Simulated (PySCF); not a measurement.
Gas-phase reaction: 2 SiHF + 6 CH3F = 2 (CH3)3SiF + H2 + 3 F2

Method: PySCF energies (xtb for GFN2) plus ideal-gas RRHO corrections (1 bar). † marks an energy on the PBE0/def2-TZVP geometry and frequencies; other levels use their own. MP2 freezes the core. 6-31G* has spherical d functions here. All species are closed-shell singlets. B3LYP is the form with VWN-RPA correlation. SiHF: computed as isolated molecules; such fragments, hydroxides, amides, oligomers or adducts are transient or little studied in the gas. MP2 isn't extrapolated to the basis-set limit; its ΔH°(298 K) is 617.9 kJ in def2-SVP and 605.2 kJ in def2-TZVPP. The harmonic model lacks anharmonicity and excited electronic states, which grow with temperature; levels with a mode under 35 cm⁻¹ are left out. Internal rotation in (CH3)3SiF is treated as a harmonic vibration of one conformer, which makes the entropy rough.

```json
[
 {"level": "B3LYP/6-31G*", "ΔE electronic, kJ": "604", "ΔH°(298 K), kJ": "587", "ΔS°(298 K), J/K": "-372", "ΔG°(800 K), kJ": "860"},
 {"level": "B3LYP/def2-TZVP†", "ΔE electronic, kJ": "682", "ΔH°(298 K), kJ": "662", "ΔS°(298 K), J/K": "-372", "ΔG°(800 K), kJ": "934"},
 {"level": "GFN2-xTB", "ΔE electronic, kJ": "849", "ΔH°(298 K), kJ": "842", "ΔS°(298 K), J/K": "-333", "ΔG°(800 K), kJ": "1085"},
 {"level": "HF/6-31G*", "ΔE electronic, kJ": "820", "ΔH°(298 K), kJ": "789", "ΔS°(298 K), J/K": "-380", "ΔG°(800 K), kJ": "1068"},
 {"level": "HF/def2-TZVP†", "ΔE electronic, kJ": "876", "ΔH°(298 K), kJ": "856", "ΔS°(298 K), J/K": "-372", "ΔG°(800 K), kJ": "1128"},
 {"level": "M06-2X/def2-TZVP†", "ΔE electronic, kJ": "674", "ΔH°(298 K), kJ": "654", "ΔS°(298 K), J/K": "-372", "ΔG°(800 K), kJ": "926"},
 {"level": "MP2/def2-SVP†", "ΔE electronic, kJ": "638", "ΔH°(298 K), kJ": "618", "ΔS°(298 K), J/K": "-372", "ΔG°(800 K), kJ": "890"},
 {"level": "MP2/def2-TZVPP†", "ΔE electronic, kJ": "626", "ΔH°(298 K), kJ": "605", "ΔS°(298 K), J/K": "-372", "ΔG°(800 K), kJ": "877"},
 {"level": "PBE/def2-TZVP†", "ΔE electronic, kJ": "568", "ΔH°(298 K), kJ": "548", "ΔS°(298 K), J/K": "-372", "ΔG°(800 K), kJ": "820"},
 {"level": "PBE0/def2-SVP†", "ΔE electronic, kJ": "603", "ΔH°(298 K), kJ": "583", "ΔS°(298 K), J/K": "-372", "ΔG°(800 K), kJ": "855"},
 {"level": "ωB97M-V/def2-TZVP†", "ΔE electronic, kJ": "616", "ΔH°(298 K), kJ": "595", "ΔS°(298 K), J/K": "-372", "ΔG°(800 K), kJ": "868"}
]
```
ΔH° is lowest at PBE/def2-TZVP† and highest at HF/def2-TZVP†. No reference value is set beside these.
